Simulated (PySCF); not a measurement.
FSi, SMILES F[Si] (connectivity only; charge and spin as stated), charge +1, multiplicity 1.

Coordinates come from a B3LYP-D3(BJ)/def2-TZVPD optimisation.

Two levels are set side by side: PBE/def2-TZVPD (PySCF) and PBE0/def2-TZVPD (PySCF). Same geometry, gas phase. Differences are taken from unrounded values.

```tsv
quantity	PBE0	PBE	PBE minus PBE0
orbital gap (eV)	7.92	5.71	-2.21
highest occupied level (eV)	-17.85	-16.58	1.27
lowest empty level (eV)	-9.93	-10.87	-0.94
mean polarisability (bohr³)	18.8	19.1	0.3
```

PBE's occupied levels lie high since its potential decays too fast outside the molecule; exact exchange lowers them and widens the gap. Differences between two approximate levels are no errors against the true value.

Rough cost on one machine, each run with all the roots and properties that it gave: PBE0 against PBE within a factor of 2.
